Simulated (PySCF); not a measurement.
Gas-phase reaction: WO3 + 2 Cl2 + WOF4 ⇌ 2 WO2Cl2 + 2 F2

Energies from PySCF (xtb for GFN2), thermal terms from the rigid-rotor harmonic-oscillator model, ideal gas at 1 bar. † marks an energy on the PBE0/def2-TZVP geometry and frequencies; other levels use their own. MP2 and CCSD(T) freeze the core. All species are closed-shell singlets. B3LYP is the form with VWN-RPA correlation. W: scalar-relativistic def2 core potential, no spin-orbit coupling. MP2 isn't extrapolated to the basis-set limit; its ΔH°(298 K) is 391.6 kJ in def2-SVP and 415.9 kJ in def2-TZVPP. CCSD(T) isn't extrapolated to the basis-set limit; its ΔH°(298 K) is 397.1 kJ in def2-SVP and 424.8 kJ in def2-TZVPP. The harmonic model lacks anharmonicity and excited electronic states, which grow with temperature; levels with a mode under 35 cm⁻¹ are left out. Soft modes under 120 cm⁻¹ make the harmonic entropy rough for WOF4, WO2Cl2. Warning, large T1 diagnostic: WO2Cl2, WO3, WOF4 (CCSD(T)/def2-SVP†).

ΔH° and ΔS° at 298 K: B3LYP/def2-TZVP† 465 kJ, 17 J/K; CCSD(T)/def2-SVP† 397 kJ, 17 J/K; GFN2-xTB 645 kJ, 2 J/K; M06-2X/def2-TZVP† 460 kJ, 17 J/K; MP2/def2-SVP† 392 kJ, 17 J/K; LDA/def2-TZVP† 476 kJ, 17 J/K.

### Question
With the heat capacities included, give log10 K (1 bar) at 800, 1200, 1600, 1800, 2000 K from B3LYP/def2-TZVP†, CCSD(T)/def2-SVP†, GFN2-xTB, M06-2X/def2-TZVP†, MP2/def2-SVP†, LDA/def2-TZVP†.

### Answer
```tsv
T (K)	B3LYP/def2-TZVP†	CCSD(T)/def2-SVP†	GFN2-xTB	M06-2X/def2-TZVP†	MP2/def2-SVP†	LDA/def2-TZVP†
800	-29.4	-25.0	-42.1	-29.1	-24.6	-30.1
1200	-19.3	-16.3	-28.1	-19.1	-16.1	-19.8
1600	-14.2	-12.0	-21.1	-14.1	-11.8	-14.6
1800	-12.5	-10.6	-18.7	-12.4	-10.4	-12.8
2000	-11.2	-9.4	-16.9	-11.1	-9.3	-11.5
```
